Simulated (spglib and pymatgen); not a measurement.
## Sr₂CuH₆: a form to analyse

An unreduced description of a crystal follows.

```
CELL_PARAMETERS angstrom
     -9.41021    -7.42598    -8.39526
      8.31834    -3.55412     1.24280
     10.82897     2.17389     7.89545
ATOMIC_POSITIONS crystal
  Cu 0.46429 0.20477 0.66131
  Cu 0.96429 0.20477 0.66131
  H  0.46429 0.20477 0.54505
  H  0.96429 0.20477 0.54505
  H  0.21415 0.70491 0.41110
  H  0.75097 0.68013 0.71031
  H  0.17761 0.72941 0.61231
  H  0.46429 0.20477 0.77757
  H  0.72689 0.68013 0.18623
  H  0.71443 0.70463 0.41152
  H  0.20169 0.72941 0.13639
  H  0.21415 0.70491 0.91110
  H  0.71443 0.70463 0.91152
  H  0.96429 0.20477 0.77757
  Sr 0.96429 0.20477 0.01635
  Sr 0.46429 0.20477 0.30627
  Sr 0.96429 0.20477 0.30627
  Sr 0.46429 0.20477 0.01635
```

Task: Determine the space group and list the independent atoms.

Result: Orthorhombic, point group mmm, Pearson symbol oS36; the primitive cell holds 18 atoms. Sites, in one of the equivalent choices of origin:

Space group Cmce (No. 64); a = 13.577 Å, b = 5.456 Å, c = 5.463 Å, α = 90.00°, β = 90.00°, γ = 90.00°

```json
[
 {"atom": "Sr", "site": "8d", "symmetry": "2..", "x": "0.3550", "y": "0.0000", "z": "0.0000"},
 {"atom": "Cu", "site": "4a", "symmetry": "2/m..", "x": "0.0000", "y": "0.0000", "z": "0.0000"},
 {"atom": "H", "site": "8e", "symmetry": ".2.", "x": "0.2500", "y": "0.2501", "z": "0.2500"},
 {"atom": "H", "site": "8d", "symmetry": "2..", "x": "0.1163", "y": "0.0000", "z": "0.0000"},
 {"atom": "H", "site": "8f", "symmetry": "m..", "x": "0.0000", "y": "0.2623", "z": "0.2620"}
]
```

The structure is the DFT-relaxed one (GGA, GGA+U or r2SCAN) of Materials Project entry mp-1147709. Worked out with spglib and pymatgen to 0.01 Å.
